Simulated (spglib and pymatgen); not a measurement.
## NaZn$_{2}$P$_{2}$HO$_{8}$: a form to analyse

Space group P-1 (No. 2); a = 5.182 Å, b = 8.738 Å, c = 8.970 Å, α = 96.99°, β = 100.25°, γ = 106.34°

```csv
atom,site,symmetry,x,y,z
Na,2i,1,0.4077,0.1866,0.6884
Zn,2i,1,0.2224,0.1132,0.2576
Zn,2i,1,0.6761,0.3824,0.1076
H,2i,1,0.0780,0.5691,0.3786
P,2i,1,0.0927,0.2508,0.9396
P,2i,1,0.1578,0.7542,0.5831
O,2i,1,0.1893,0.7289,0.0491
O,2i,1,0.7256,0.6146,0.1291
O,2i,1,0.0598,0.0893,0.8365
O,2i,1,0.5877,0.0970,0.3458
O,2i,1,0.1331,0.6167,0.6790
O,2i,1,0.2021,0.6847,0.4195
O,2i,1,0.1073,0.1966,0.4431
O,2i,1,0.2754,0.2615,0.1053
```

Q: List the spots of the zero-order Laue zone for the beam along [1 -1 0].

A: one of each Friedel pair, out to 0.58 1/Å (kinematic intensities, thin crystal, no double diffraction; above 0.5 % of the strongest):

| hkl | g (1/Å) | d (Å) | I (%) |
|---|---|---|---|
| 001 | 0.115 | 8.680 | 16 |
| 002 | 0.230 | 4.340 | 2.4 |
| 1 1 -1 | 0.265 | 3.770 | 38 |
| 110 | 0.270 | 3.707 | 1.2 |
| 1 1 -2 | 0.307 | 3.253 | 4.0 |
| 111 | 0.319 | 3.136 | 57 |
| 003 | 0.346 | 2.893 | 7.1 |
| 1 1 -3 | 0.381 | 2.624 | 92 |
| 112 | 0.396 | 2.522 | 100 |
| 004 | 0.461 | 2.170 | 59 |
| 1 1 -4 | 0.472 | 2.120 | 43 |
| 2 2 -2 | 0.531 | 1.885 | 25 |
| 220 | 0.540 | 1.854 | 0.8 |
| 2 2 -3 | 0.563 | 1.777 | 23 |
| 1 1 -5 | 0.571 | 1.751 | 34 |
| 005 | 0.576 | 1.736 | 34 |

Coordinates from mp-24001 of the Materials Project (computed, not measured). By spglib and pymatgen, symprec 0.01 Å.
